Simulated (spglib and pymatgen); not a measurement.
**Eu(FeAs)₂ in I4/mmm**

Space group I4/mmm (No. 139); a = b = 3.940 Å, c = 10.927 Å, α = β = γ = 90.00°

```
atom  site  symmetry       x       y       z
----  ----  --------  ------  ------  ------
Eu      2a     4/mmm  0.0000  0.0000  0.0000
Fe      4d      -4m2  0.0000  0.5000  0.2500
As      4e       4mm  0.0000  0.0000  0.3560
```

### Question
List all atoms of the conventional cell.

### Answer
10 atoms, in fractional coordinates:

```tsv
atom	x	y	z
Eu	0.0000	0.0000	0.0000
Eu	0.5000	0.5000	0.5000
Fe	0.0000	0.5000	0.2500
Fe	0.0000	0.5000	0.7500
Fe	0.5000	0.0000	0.2500
Fe	0.5000	0.0000	0.7500
As	0.0000	0.0000	0.3560
As	0.0000	0.0000	0.6440
As	0.5000	0.5000	0.1440
As	0.5000	0.5000	0.8560
```

Structure: Materials Project mp-20890, relaxed with DFT. (spglib and pymatgen; tolerance 0.01 Å.)
